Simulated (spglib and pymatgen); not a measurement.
Total pair distribution g(r) of the ideal crystal, all pairs weighted alike, broadened by a Gaussian of σ = 0.08 Å:

| r (Å) | g(r) |
|---|---|
| 0.9 | 0.00 |
| 1.0 | 0.03 |
| 1.1 | 0.74 |
| 1.2 | 4.16 |
| 1.3 | 4.98 |
| 1.4 | 1.27 |
| 1.5 | 0.07 |
| 1.6 | 0.00 |
| 1.7 | 0.00 |
| 1.8 | 0.00 |
| 1.9 | 0.00 |
| 2.0 | 0.09 |
| 2.1 | 0.89 |
| 2.2 | 1.85 |
| 2.3 | 0.81 |
| 2.4 | 0.10 |
| 2.5 | 0.37 |
| 2.6 | 1.23 |
| 2.7 | 1.87 |
| 2.8 | 1.23 |
| 2.9 | 0.26 |
| 3.0 | 0.41 |
| 3.1 | 0.63 |
| 3.2 | 0.37 |
| 3.3 | 0.38 |
| 3.4 | 0.69 |
| 3.5 | 1.28 |
| 3.6 | 1.25 |
| 3.7 | 0.56 |
| 3.8 | 0.58 |
| 3.9 | 1.58 |
| 4.0 | 1.83 |
| 4.1 | 0.98 |
| 4.2 | 1.05 |
| 4.3 | 1.77 |
| 4.4 | 1.94 |
| 4.5 | 1.11 |
| 4.6 | 0.59 |
| 4.7 | 1.02 |
| 4.8 | 0.96 |
| 4.9 | 0.59 |
| 5.0 | 0.54 |
| 5.1 | 0.51 |
| 5.2 | 1.00 |
| 5.3 | 1.36 |
| 5.4 | 1.36 |
| 5.5 | 1.60 |
| 5.6 | 1.17 |
| 5.7 | 0.70 |
| 5.8 | 0.50 |
| 5.9 | 0.57 |
| 6.0 | 0.92 |

**Question.** To which candidate does the pair distribution belong?
A. HgINO3, Pnma (No. 62), a = 7.6265 Å, b = 5.4852 Å, c = 12.9468 Å, α = β = γ = 90.00°
B. Cs2Hg3I8O, Cm (No. 8), a = 7.5666 Å, b = 22.5096 Å, c = 7.9627 Å, α = γ = 90.00°, β = 108.32°
C. Ag6HgNO11, Fmm2 (No. 42), a = 9.9451 Å, b = 10.1460 Å, c = 10.2741 Å, α = β = γ = 90.00°

**Answer.** A, HgINO3, Pnma (No. 62), a = 7.6265 Å, b = 5.4852 Å, c = 12.9468 Å, α = β = γ = 90.00°

Other candidates: Cs2Hg3I8O, DFT-relaxed, Materials Project mp-1104408; Ag6HgNO11, DFT-relaxed, Materials Project mp-1229201.

Structure: Materials Project mp-557250, relaxed with DFT. (spglib and pymatgen; tolerance 0.01 Å.)
